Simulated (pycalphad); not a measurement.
CALPHAD calculation (pycalphad, COST 507 light-alloy database (1999)), 1 atm. The database dates from 1999; later assessments differ in places, in temperatures and in the compounds included. Amounts are mole fractions of atoms. Diffusion is slow at the low end, where real alloys seldom reach equilibrium.

Give the equilibrium state of Cu-79.5Y (at.%) at 550 K.


```
T = 550.00 K, P = 101325 Pa, N = 1 mol of atoms
G = -34108 J/mol, H = -2356 J/mol, S = 57.73 J/(mol K)  (SER reference)
chemical potentials (J/mol): Cu -62721, Y -26730
phase             fraction      x(Cu)       x(Y)
HCP_A3              0.5900   5.38e-09     1.0000
CUY                 0.4100     0.5000     0.5000
```

Give the equilibrium state of Cu-79.5Y (at.%) at 1200 K.


```
T = 1200.00 K, P = 101325 Pa, N = 1 mol of atoms
G = -80698 J/mol, H = 23581 J/mol, S = 86.90 J/(mol K)  (SER reference)
chemical potentials (J/mol): Cu -103122, Y -74916
phase             fraction      x(Cu)       x(Y)
LIQUID              0.6214     0.3299     0.6701
HCP_A3              0.3786      8e-07     1.0000
```

Database names, with the compositions (at.%) that they take in these runs: CUY: Cu 50 Y 50. HCP_A3 is hcp.
